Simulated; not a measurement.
# The g tensor of KTl2MoF6, calculated

Aim: the g tensor that the resonance of KTl2MoF6 should show and the anisotropy of its spins, with the hyperfine coupling at the magnetic ion.

Method: DFT, PBE+U, plane-wave PAW, PAW set soft_2, collinear spin, scalar-relativistic.

## (1) Starting point

The structure is cubic, space group Fm-3m (No. 225). The conventional cell has a = 8.977 Å, b = 8.977 Å, c = 8.977 Å, α = 90.00°, β = 90.00°, γ = 90.00°. Nearest to Tl lie 12 F at 3.18 Å. Nearest to Mo lie 6 F at 2.04 Å. Nearest to K lie 6 F at 2.45 Å. Nearest to F lie 1 Mo at 2.04 Å and 1 K at 2.45 Å. Farther neighbours and most contacts between anions are not listed.

The structure is an entry of the Crystallography Open Database.

The primitive cell that is run holds one Mo ion, whose images are parallel to it.

## (2) Spin density and spin-orbit coupling

One collinear run gives the spin density, also at the nuclei; a second pass then couples the two spin channels by spin-orbit coupling for several directions of the moment, which gives orbital moments and direction energies. U = 3 eV on Mo is meant to offset the tendency of semilocal functionals to spread the spin.

input.yaml reads:

```yaml
crystal:
  lattice:
    - [0.0, 4.4885, 4.4885]
    - [4.4885, 0.0, 4.4885]
    - [4.4885, 4.4885, 0.0]
  atoms:
    - { symbol: Tl, position: [0.75, 0.75, 0.75] }
    - { symbol: Tl, position: [0.25, 0.25, 0.25] }
    - { symbol: Mo, position: [0.0, 0.0, 0.0], spin: 3.0 }
    - { symbol: K, position: [0.5, 0.5, 0.5] }
    - { symbol: F, position: [0.773, 0.773, 0.227] }
    - { symbol: F, position: [0.227, 0.227, 0.773] }
    - { symbol: F, position: [0.773, 0.227, 0.773] }
    - { symbol: F, position: [0.227, 0.773, 0.773] }
    - { symbol: F, position: [0.227, 0.773, 0.227] }
    - { symbol: F, position: [0.773, 0.227, 0.227] }
magnetization:
  spin_polarized: true
kpoints:
  mp_grid: { grid: [4, 4, 4] }
scf:
  lower_state_search: "off"
  occupations: { method: fermi_dirac, width: 0.01 }
hamiltonian:
  xc: pbe
  hubbard: [{ species: Mo, l: d, u_eff: 3 }]
output:
  efg:
    contact_densities: true
    quadrupole_moments_barn: { Mo: -0.022, K: 0.0603 }
  forces: true
  eigenstates:
    nscf_kmesh: { grid: [4, 4, 4] }
    top_band: c71
    magnetocrystalline_anisotropy:
      directions:
# [... lines on directions and stored grids left out ...]
```

Launch:

```console
dft run input.yaml --threads 2 --pin off --max-ram 5120MiB --backend cpu --events-out ev --progress --plain --runs-dir out
```

Numbers of over 12 decimals in the logs are rounded to 6 here.

Log:

```text
[...]
Mo, Tl: output.efg is read without spin–orbit coupling, which moves field gradients at and beside such atoms by some per cent and up to a factor of two; PAW files take it under magnetization.noncollinear and magnetization.spin_orbit
Engine: dft, aarch64-unknown-linux-gnu
Pseudopotentials: kind: paw
Pseudopotential: Tl, paw, valence charge 13, recommended cutoff 420 eV (normal), Tl.paw
Pseudopotential: Mo, paw, valence charge 14, recommended cutoff 420 eV (normal), Mo.paw
Pseudopotential: K, paw, valence charge 9, recommended cutoff 420 eV (normal), K.paw
Pseudopotential: F, paw, valence charge 7, recommended cutoff 420 eV (normal), F.paw
Functional definition: PBE
  parameter kappa = 0.804
  parameter beta = 0.066725
  exchange = pbe_x(kappa = kappa, mu = beta*pi^2/3)
  correlation = pbe_c(beta = beta)
Crystal: 10 atoms, lattice volume = 180.856 Å³
Basis set: ecut = 420 eV, 3527 PW (Γ), exchange–correlation on 90×90×90 points (8 copies of the dense FFT grid, shifted against one another)
Bands: 57, of which v1, the nominal top of the filled ones, is band 46 counted from 1 (45 counted from 0)
Symmetry: 48 space group operations
Space group: Fm-3m (ITA 225), of the structure as read, at distance tolerance 5.7e-5 Å
Magnetic group: BNS 225.116 (UNI 1618), of the structure as read, at distance tolerance 5.7e-5 Å
k-points: 8 of 64
Non-local potential: Tl, projectors of the file, l = 0: 2, l = 1: 2, l = 2: 2, l = 3: 1
Non-local potential: Mo, projectors of the file, l = 0: 3, l = 1: 2, l = 2: 2, l = 3: 1
Non-local potential: K, projectors of the file, l = 0: 3, l = 1: 2, l = 2: 2
Non-local potential: F, projectors of the file, l = 0: 2, l = 1: 2, l = 2: 1
PAW form: soft (Blöchl's): semilocal exchange-correlation on the pseudo side does not see the compensation charge
PAW one-centre angular grid: Tl, 590 points (default); XC on 64 Gauss nodes
PAW one-centre angular grid: Mo, 590 points (default); XC on 64 Gauss nodes
PAW one-centre angular grid: K, 110 points (default); XC on 64 Gauss nodes
PAW one-centre angular grid: F, 110 points (default); XC on 64 Gauss nodes
Initial density: superposition of atomic densities (chi_scale 0.1, normalization cell, long waves kept (reshape's long-wave potential 0.04 eV rms))
Starting moments: Σ|m| = 3 μB on 1 of 10 sites
Initial wavefunctions: pseudopotential atomic-orbital guess
Functional: x = pbe(κ = 0.804, μ = 0.219515), c = pbe(β = 0.066725)
SCF iter   1: F=—  HF=-34247.699308 eV  |F-HF|=—  |Δ(HF+E_count)|=         —  Δρ=9.23e-2 (↑9.23e-2 ↓7.08e-2)  dr2=6.92e1  dr2_m=6.96e-1  M=1.364 μB ∫|m|=2.258 μB  β_m=0.30  ethr=3.10e-3  ⟨swp⟩=7.8  Hψ=3620  notcnv=0
preconditioner: auto → Resta (q_TF=auto, 2.433 Å⁻¹)  ε∞=4.2  [insulator: Δε(μ)=0.033 eV  Ē_g=13.902 eV  σ=0.010 eV  W_gap=0.57  n_scr=58 (ndim 8)  ℏωp=24.9 eV  f_vac=0.000  D(μ)=7.09/eV (n_scr^D=58)  ε∞_Penn≈4.2]
spin=Collinear: Resta preconditioning applied to the charge; magnetization (m = ρ↑ − ρ↓) channel mixes plain (no charge-response kernel on spin).
SCF iter   2: F=—  HF=-34236.935261 eV  |F-HF|=—  |Δ(HF+E_count)|=    1.08e1  Δρ=3.51e-2 (↑3.51e-2 ↓2.24e-2)  dr2=6.11e0  dr2_m=3.43e-1  M=3.000 μB ∫|m|=3.267 μB  β_m=0.30  ethr=3.10e-3  ⟨swp⟩=3.4  Hψ=2184  notcnv=0  defer=48
Mixer restart at iter 2: flushing history
spin-set hold released at iteration 2 (the charge has settled, or the pull on large starting moments outlasts its swing): the magnetisation degrees of freedom join the quasi-Newton model from the next iteration; the mixer history was flushed
SCF iter   3: F=—  HF=-34236.166184 eV  |F-HF|=—  |Δ(HF+E_count)|=   7.69e-1  Δρ=2.31e-2 (↑2.31e-2 ↓1.35e-2)  dr2=2.54e0  dr2_m=1.71e-1  M=3.000 μB ∫|m|=3.208 μB  β_m=0.55  ethr=3.10e-3  ⟨swp⟩=2.8  Hψ=1755  notcnv=0  defer=48
SCF iter   4: F=—  HF=-34235.923682 eV  |F-HF|=—  |Δ(HF+E_count)|=   2.43e-1  Δρ=7.93e-3 (↑7.20e-3 ↓7.93e-3)  dr2=3.91e-1  dr2_m=1.28e-2  M=3.000 μB ∫|m|=3.128 μB  β_m=0.56  ethr=2.79e-3  ⟨swp⟩=2.4  Hψ=1799  notcnv=0  defer=48
SCF iter   5: F=—  HF=-34235.858863 eV  |F-HF|=—  |Δ(HF+E_count)|=   6.48e-2  Δρ=2.86e-3 (↑2.86e-3 ↓2.52e-3)  dr2=5.07e-2  dr2_m=2.03e-3  M=3.000 μB ∫|m|=3.102 μB  β_m=0.74  ethr=4.30e-4  ⟨swp⟩=2.4  Hψ=1549  notcnv=0  defer=48
SCF iter   6: F=—  HF=-34235.859193 eV  |F-HF|=—  |Δ(HF+E_count)|=   3.30e-4  Δρ=6.17e-4 (↑6.17e-4 ↓5.30e-4)  dr2=2.48e-3  dr2_m=9.61e-5  M=3.000 μB ∫|m|=3.092 μB  β_m=0.87  ethr=5.57e-5  ⟨swp⟩=2.6  Hψ=1538  notcnv=0  defer=48
SCF iter   7: F=—  HF=-34235.861076 eV  |F-HF|=—  |Δ(HF+E_count)|=   1.88e-3  Δρ=1.50e-4 (↑1.50e-4 ↓1.21e-4)  dr2=2.33e-4  dr2_m=1.68e-6  M=3.000 μB ∫|m|=3.091 μB  β_m=0.92  ethr=2.72e-6  ⟨swp⟩=2.8  Hψ=1669  notcnv=0  defer=48
SCF iter   8: F=—  HF=-34235.861185 eV  |F-HF|=—  |Δ(HF+E_count)|=   1.09e-4  Δρ=4.96e-5 (↑4.96e-5 ↓4.23e-5)  dr2=1.98e-5  dr2_m=3.59e-7  M=3.000 μB ∫|m|=3.091 μB  β_m=0.96  ethr=2.56e-7  ⟨swp⟩=2.0  Hψ=1599  notcnv=0  defer=48
SCF iter   9: F=—  HF=-34235.861368 eV  |F-HF|=—  |Δ(HF+E_count)|=   1.83e-4  Δρ=1.50e-5 (↑1.23e-5 ↓1.50e-5)  dr2=2.01e-6  dr2_m=1.86e-8  M=3.000 μB ∫|m|=3.091 μB  β_m=0.98  ethr=2.17e-8  ⟨swp⟩=2.0  Hψ=1395  notcnv=0  defer=48
SCF iter  10: F=-34235.861369 eV  HF=-34235.861369 eV  |F-HF|=2.68e-8  |Δ(HF+E_count)|=   7.93e-7  Δρ=2.93e-6 (↑2.93e-6 ↓2.77e-6)  dr2=6.16e-8  dr2_m=4.87e-10  M=3.000 μB ∫|m|=3.091 μB  ethr=1.10e-10  ⟨swp⟩=15.5  Hψ=6754  notcnv=0
SCF 1 converged in 10 iterations: F = -34235.861369 eV  dr2 = 6.16e-8
  greatest PAW one-centre occupation: 0.999 electrons in one spin orbital (limit 2), on the Mo atom at site 2 (counted from 0), in its partial waves of l = 0
NSCF: frozen V_eff on 8 k-points
Magnetocrystalline anisotropy: 0 of 8 k-points coupled
Magnetocrystalline anisotropy: 8 of 8 k-points coupled
WARN: output.eigenstates.magnetocrystalline_anisotropy: its error can be most of it. The directions' energies differ by 1.01e-7 eV, and taking the induced magnetisation to first order in the spin–orbit coupling leaves an estimated error of 2.61e-6 eV. Compare self-consistent runs with magnetization.spin_orbit
SCF converged after 10 iterations
Magnetization: 3.0000 μB (47.0000 up, 44.0000 down)
Absolute magnetization: 3.0992 μB (∫|ρ↑−ρ↓|, with the PAW one-centre terms)
Spin contamination: 0.0070 ħ² per cell (⟨S²⟩ above its minimum at these occupations)
Per-site moments (μB) at R_I (Å): [(0.00123623, 1.311980), (0.00123623, 1.311980), (1.677579, 0.840584), (-0.0002926, 1.010922), (0.031791, 0.840584), (0.031791, 0.840584), (0.031791, 0.840584), (0.031791, 0.840584), (0.031791, 0.840584), (0.031791, 0.840584)]
Free energy (F): -34235.861369 eV
Harris-Foulkes:  -34235.861369 eV  (|F-HF|=2.68e-8)
Internal energy: -34235.861369 eV  (E = F + TS)
E sigma→0 (E₀):  -34235.861369 eV
Fermi energy:    7.058911 eV
[...]
--- Forces (eV/Å), atoms counted from 1 ---
  atom   1  Tl     0.00000000     0.00000000    -0.00000000
  atom   2  Tl     0.00000000     0.00000000    -0.00000000
  atom   3  Mo     0.00000000    -0.00000000     0.00000000
  atom   4  K      0.00000000     0.00000000    -0.00000000
  atom   5  F      0.00000000     0.00000000    -0.32110425
  atom   6  F      0.00000000     0.00000000     0.32110425
  atom   7  F      0.00000000    -0.32110425    -0.00000000
  atom   8  F     -0.32110425    -0.00000000     0.00000000
  atom   9  F     -0.00000000     0.32110425     0.00000000
  atom  10  F      0.32110425    -0.00000000     0.00000000
  max |Σ_I F_I| component: 2.23e-16 eV/Å
--- PAW observables at the nuclei: V_zz in 10²¹ V/m², potentials from the cell's mean, atoms counted from 1 ---
  atom   1  Tl V_zz =    -0.000000   η = 0.0000   by run symmetry: forbidden
            electrostatic potential = -17128.714350 V   contact ρ = 15284095.428841 e/Å³   contact ρ_s (e/Å³): all electrons -0.380212, valence -0.377590
  atom   2  Tl V_zz =    -0.000000   η = 0.0000   by run symmetry: forbidden
            electrostatic potential = -17128.714350 V   contact ρ = 15284095.428841 e/Å³   contact ρ_s (e/Å³): all electrons -0.380212, valence -0.377590
  atom   3  Mo V_zz =    +0.000000   η = 0.0000   by run symmetry: forbidden   C_q = -0.0000 MHz
            electrostatic potential = -6348.406276 V   contact ρ = 595236.997992 e/Å³   contact ρ_s (e/Å³): all electrons -6.811075, valence -3.338256
  atom   4  K  V_zz =    -0.000000   η = 0.0000   by run symmetry: forbidden   C_q = -0.0000 MHz
            electrostatic potential = -2068.662063 V   contact ρ = 34767.088776 e/Å³   contact ρ_s (e/Å³): all electrons -0.057926, valence -0.057781
[...]
atom   9  F  V_zz =    +5.285626   η = 0.0000   by run symmetry: allowed
            electrostatic potential = -738.992530 V   contact ρ = 3127.447450 e/Å³   contact ρ_s (e/Å³): all electrons +0.012681, valence +0.066637
  atom  10  F  V_zz =    +5.285626   η = 0.0000   by run symmetry: allowed
            electrostatic potential = -738.992530 V   contact ρ = 3127.447450 e/Å³   contact ρ_s (e/Å³): all electrons +0.012681, valence +0.066637
--- Band table (eV; the first three rows and the last of 16) ---
[...]
Occupation matrices written to <dir>
```

Wall time 2.8 min (2 threads of Arm Neoverse N1, shared host); peak memory 0.73 GiB.

The cell carries 3.00 μB, S = 3/2 on each ion. Mo (atom 3) has 6 F at 2.04 Å round it and 1.68 μB in its sphere.

The spin-orbit pass, by direction of the magnetisation (its table summed over the atoms):

```
direction  energy (meV)  orbital moment (μB)  on atom 3 (μB)
  [1 0 0]        0.0000              -0.0697         -0.0767
  [0 1 0]        0.0000              -0.0697         -0.0767
  [0 0 1]        0.0000              -0.0697         -0.0767
  [1 1 0]        0.0001              -0.0697         -0.0768
  [1 0 1]        0.0001              -0.0697         -0.0768
  [0 1 1]        0.0001              -0.0697         -0.0768
  [1 1 1]        0.0001              -0.0698         -0.0768
```

With g(n) = 2.0023 + L(n)/S, L and S summed over the cell's ions (S = 3/2), fitted to a symmetric tensor and averaged over the point group, the principal values are:

g = 1.9559, isotropic.

The direction energies per ion, fitted to a tensor and divided by S(S − 1/2), give D = 0.

The pass rescales the exchange-correlation response across the spin axis so that a rigid rotation costs nothing. Here the factor is 1.38, far enough from one to make the direction energies doubtful; g depends on them less.

Contact couplings, A_iso = (4μ₀/3h) μB g_N μN ρ_s(0)/2S, with the ion's S:

```csv
atom,nucleus,atoms with this value,A_iso (MHz)
3,⁹⁵Mo,1,98.3
1,²⁰⁵Tl,2,-49.2
5,¹⁹F,6,2.6
4,³⁹K,1,-0.6
```

The ion's own value rests on core polarisation and comes out too small in this program at this level.

## (3) Cost against result

No level is known beforehand to be right for these quantities, so the functional, U, numerical settings, the datasets and the positions are varied. All functionals run on PAW datasets made for PBE.

Times are on 2 threads of Arm Neoverse N1, shared host.

```
                             run   mesh     time  moment (μB)      g₁      g₂      g₃  D (MHz)  A_iso ⁹⁵Mo (MHz)  A_iso ²⁰⁵Tl (MHz)
                   PBE+U Mo 3 eV  4×4×4  2.8 min         3.00  1.9559  1.9559  1.9559        0              98.3              -49.2
                             PBE  4×4×4  2.8 min         3.00  1.9553  1.9553  1.9553        0              97.1              -44.6
                 PBE+U Mo 1.5 eV  4×4×4  2.8 min         3.00  1.9564  1.9564  1.9564        0              97.9              -47.2
PBE+U Mo 3 eV, relaxed positions  4×4×4  2.9 min         3.00  1.9551  1.9551  1.9551        0              98.2              -49.3
    PBE+U Mo 3 eV, cutoff 750 eV  4×4×4  3.4 min         3.00  1.9559  1.9559  1.9559        0              98.4              -49.4
                PBEsol+U Mo 3 eV  4×4×4  2.8 min         3.00  1.9545  1.9545  1.9545        0              86.2              -80.0
     PBE+U Mo 3 eV, JTH datasets  4×4×4  4.4 min         3.00  1.9549  1.9549  1.9549        0             100.6              -47.7
```

## (4) Results

| Quantity | Value |
| --- | --- |
| spin | S = 3/2 on Mo (as for Mo³⁺ d³), 6 F at 2.04 Å |
| g | 1.9559 (isotropic) |
| D | 0 |
| A_iso on Mo, atom 3 | 98.3 MHz (⁹⁵Mo) |
| A_iso on Tl, atom 1 | -49.2 MHz (²⁰⁵Tl), unsettled: -80.0 to -44.6 over the runs |
| A_iso on F, atom 5 | 2.6 MHz (¹⁹F), unsettled: -3.7 to 7.5 over the runs |
| A_iso on K, atom 4 | -0.6 MHz (³⁹K) |

In words: As a paramagnet of local spins, KTl2MoF6 has S = 3/2 on each ion and g = 1.9559 (isotropic), with D = 0 by symmetry (PBE+U Mo 3 eV); the run puts the contact coupling on Mo at 98 MHz. The shift is negative: in a shell less than half full the orbital moment opposes the spin. The mean g shift is -0.047 at U = 0 eV, -0.046 at U = 1.5 eV and -0.046 at U = 3 eV. The run with cutoff 750 eV moves g by less than 0.0001. Over the levels the principal g values move by up to 0.0019. Other datasets (JTH, at their own cutoff of 1800 eV) move it by 0.0009. Relaxing the positions moves the mean g by -0.0008. Orbital moments are counted in the atomic spheres alone. The contact coupling of a d ion comes from core polarisation, which the runs underestimate, at times by more than half, by the functional and perhaps by the program's treatment of the core; the orbital part of the hyperfine coupling isn't included. Contact couplings are scalar-relativistic, without spin-orbit terms, which matters on the heavy nuclei. The parallel pattern is a device, not a claim about the crystal's order. In it the couplings also hold the fields sent by neighbouring ions, which cancel in part in other patterns, so they aren't those of a dilute ion.

[Logs are printed without paths, hosts, clocks, repeated set-up lines and the standing remarks that a program may print on its own settings, such as how far it seeks lower states.]

[Hosts, paths, dates, database ids (printed as entryN), source tags and the programs' standing remarks are cut or masked in the printed files.]

[A later check with an all-electron program, on Mn²⁺ in one crystal, gave about the same coupling, so for Mn the shortfall against experiment is probably not the program's treatment of the core; other ions were not checked so.]
